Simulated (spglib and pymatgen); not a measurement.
A powder of Lu$_{2}$Fe$_{17}$C$_{3}$ is trigonal.

Simulated powder pattern, Cu Kα, λ = 1.54184 Å (kinematic, ideal powder, no thermal factors, no anomalous dispersion; the 18 strongest lines at most, above 1 %, up to 2θ = 90°):

```tsv
2θ (°)	I/Imax (%)
29.94	49
31.06	13
32.78	14
36.38	42
37.66	31
42.26	74
42.55	100
43.39	22
43.43	34
43.68	15
47.80	11
61.53	23
61.59	13
62.17	12
62.20	21
69.71	14
77.27	16
79.10	16
```

Question: Index the lines and give the lattice centring and cell parameters.

Answer: Centring R, a = 8.5543 Å, b = 8.5543 Å, c = 12.5023 Å, α = 90.00°, β = 90.00°, γ = 120.00°. Lines: 29.94° (1 1 -2 3), 31.06° (1 0 -1 4), 32.78° (2 1 -3 1), 36.38° (3 0 -3 0), 37.66° (0 2 -2 4), 42.26° (2 2 -4 0), 42.55° (3 0 -3 3)+(0 3 -3 3), 43.39° (2 1 -3 4), 43.43° (0006), 43.68° (2 0 -2 5), 47.80° (2 2 -4 3), 61.53° (1 4 -5 3)+(4 1 -5 3), 61.59° (2 1 -3 7), 62.17° (3 2 -5 4), 62.20° (2 2 -4 6), 69.71° (3 3 -6 3), 77.27° (6 0 -6 0), 79.10° (3 0 -3 9)+(0 3 -3 9). The structure behind the pattern has space group R-3m, hexagonal axes (No. 166); the lines alone need not fix it.

Structure: Materials Project mp-974000, relaxed with DFT. (spglib and pymatgen; tolerance 0.01 Å.)
